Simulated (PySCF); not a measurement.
Gas-phase reaction: 6 CH3SiH3 + C3H4 (cyclic) + CH2F2 → 5 ethylsilane + SiH2F2

Method: PySCF energies (xtb for GFN2) plus ideal-gas RRHO corrections (1 bar). † marks an energy on the PBE0/def2-TZVP geometry and frequencies; other levels use their own. MP2 and CCSD(T) freeze the core. 6-31G* has spherical d functions here. All species are closed-shell singlets. MP2 isn't extrapolated to the basis-set limit; its ΔH°(298 K) is -606.2 kJ in def2-SVP and -632.4 kJ in def2-TZVPP. CCSD(T) isn't extrapolated to the basis-set limit; its ΔH°(298 K) is -585.4 kJ in def2-SVP and -610.6 kJ in def2-TZVPP. The harmonic model lacks anharmonicity and excited electronic states, which grow with temperature; levels with a mode under 35 cm⁻¹ are left out. Internal rotation in CH3SiH3, ethylsilane is treated as a harmonic vibration of one conformer, which makes the entropy rough.

ΔH° and ΔS° at 298 K: BLYP/def2-TZVP† -531 kJ, -268 J/K; CCSD(T)/def2-SVP† -585 kJ, -268 J/K; CCSD(T)/def2-TZVPP† -611 kJ, -268 J/K; GFN2-xTB -665 kJ, -273 J/K; HF/6-31G* -596 kJ, -275 J/K; MP2/def2-SVP† -606 kJ, -268 J/K.

Question: With the heat capacities included, give log10 K (1 bar) at 600, 1200, 1800, 2000, 2500 K from BLYP/def2-TZVP†, CCSD(T)/def2-SVP†, CCSD(T)/def2-TZVPP†, GFN2-xTB, HF/6-31G*, MP2/def2-SVP†.

Answer: 
```
T (K)  BLYP/def2-TZVP†  CCSD(T)/def2-SVP†  CCSD(T)/def2-TZVPP†  GFN2-xTB  HF/6-31G*  MP2/def2-SVP†
-----  ---------------  -----------------  -------------------  --------  ---------  -------------
600               32.2               36.9                 39.1      43.6       37.5           38.7
1200               9.2               11.6                 12.7      14.8       11.7           12.5
1800               1.8                3.3                  4.1       5.3        3.3            3.9
2000               0.3                1.7                  2.4       3.5        1.6            2.3
2500              -2.2               -1.1                 -0.6       0.2       -1.3           -0.7
```
